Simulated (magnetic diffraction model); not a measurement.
# Which magnetic order? KLiCuO₂

Space group P-1 (no. 2), a = 3.4950 Å, b = 5.8829 Å, c = 7.6265 Å, α = 78.07°, β = 77.28°, γ = 74.10°.

| site | atom | x | y | z |
| --- | --- | --- | --- | --- |
| 2i | Cu | 0.4535 | 0.9079 | 0.6751 |
| 2i | K | 0.6531 | 0.3215 | 0.8660 |
| 2i | O | 0.6481 | 0.7453 | 0.4492 |
| 2i | O | 0.0432 | 0.2457 | 0.1842 |
| 2i | Li | 0.8350 | 0.3711 | 0.4524 |

The compound is invented for this exercise: a known structure type with other elements, its cell scaled to their sizes and not relaxed.

Only Cu is taken to order (form factors of Cu2+); orders and moment sizes are assumed, and not adapted to the symmetry. Radiation: neutrons of λ = 1.8 Å, 3° to 40°; isotropic B of 0.56 Å² (Cu), 0.72 Å² (K), 0.89 Å² (O) and 1.1 Å² (Li). The intensities are simulated: I ∝ L Σ (|F_N|² + |F_M⊥|²) for unpolarised neutrons, with F_M = 2.695 fm/μB × Σ f(s) S exp(2πi Q·r) exp(−B s²) at Q = H ± k (one set where k and −k are equivalent), only the part normal to Q counting and L = 1/(sin²θ cos θ). For collinear order S is the moment m, which repeats by lattice and centring translations R with the sign exp(−2πi k·R). Form factors are spin-only for 3d ions and dipole or tabulated for f ions, scattering lengths are Sears's of 1992, and absorption is left out. A label names one of the reflections at its angle. The strongest nuclear line in the range is 100, and lines under 0.2 are left out.

Above the ordering temperature:

| 2θ (°) | index | I |
| --- | --- | --- |
| 14.07 | (0 0 1) | 15.3 |
| 18.54 | (0 1 0) | 57.6 |
| 21.50 | (0 1 1) | 100.0 |
| 25.07 | (0 1 -1) | 0.3 |
| 28.36 | (0 0 2) | 22.1 |
| 31.49 | (0 1 2) | 11.2 |
| 31.55 | (1 0 0) | 37.3 |
| 32.04 | (1 1 1) | 33.4 |
| 32.30 | (1 0 1) | 30.2 |
| 32.63 | (1 1 0) | 30.5 |
| 36.54 | (0 1 -2) | 0.5 |
| 36.96 | (1 0 -1) | 32.5 |
| 37.52 | (1 1 2) | 30.7 |
| 37.58 | (0 2 0) | 42.9 |
| 38.08 | (0 2 1) | 32.1 |
| 38.88 | (1 0 2) | 39.4 |
| 39.04 | (1 1 -1) | 33.8 |

Below it (cell unchanged):

```
2θ (°)      I
 14.07   15.5
 18.54   61.7
 21.50  101.9
 25.07    0.4
 28.36   22.2
 31.49   11.2
 31.55   38.8
 32.04   34.6
 32.30   30.9
 32.63   31.1
 36.54    0.9
 36.96   32.6
 37.52   30.7
 37.58   43.1
 38.08   33.0
 38.88   39.4
 39.04   34.0
```

**Question.** Find the propagation vector, then choose among these models:
A. collinear moments along [101], 0.77 μB on Cu; signs + at (0.4535, 0.9079, 0.6751), + at (0.5465, 0.0921, 0.3249)
B. collinear moments along [001], 0.77 μB on Cu; signs + at (0.4535, 0.9079, 0.6751), − at (0.5465, 0.0921, 0.3249)
C. collinear moments along [101], 0.77 μB on Cu; signs + at (0.4535, 0.9079, 0.6751), − at (0.5465, 0.0921, 0.3249)
D. collinear moments along [001], 0.77 μB on Cu; signs + at (0.4535, 0.9079, 0.6751), + at (0.5465, 0.0921, 0.3249)

No line moves, and magnetic intensity falls on nuclear lines such as the one at 18.54°, so the magnetic cell equals the chemical primitive cell: k = 0.

Magnetic intensity, observed (below minus above) and for each model:

| 2θ (°) | index | observed | A | B | C | D |
| --- | --- | --- | --- | --- | --- | --- |
| 14.07 | (0 0 1) | 0.1 | 0.7 | 0.6 | 2.9 | 0.1 |
| 18.54 | (0 1 0) | 4.1 | 4.1 | 1.7 | 1.7 | 4.1 |
| 21.50 | (0 1 1) | 1.9 | 2.2 | 0.6 | 0.7 | 1.9 |
| 25.07 | (0 1 -1) | <0.2 | <0.2 | 2.0 | 2.3 | <0.2 |
| 31.55 | (1 0 0) | 1.5 | 1.3 | 0.1 | 0.1 | 1.5 |
| 32.04 | (1 1 1) | 1.2 | 0.7 | 0.1 | <0.2 | 1.2 |
| 36.96 | (1 0 -1) | <0.2 | <0.2 | 0.9 | 1.1 | <0.2 |
| 38.08 | (0 2 1) | 0.9 | 0.9 | <0.2 | <0.2 | 0.9 |

Model D matches.

The structure used: k = (0 0 0), collinear moments along [001], 0.77 μB on Cu; signs + at (0.4535, 0.9079, 0.6751), + at (0.5465, 0.0921, 0.3249).

[Logs are printed without paths, hosts, clocks, repeated set-up lines and the standing remarks that a program may print on its own settings, such as how far it seeks lower states.]
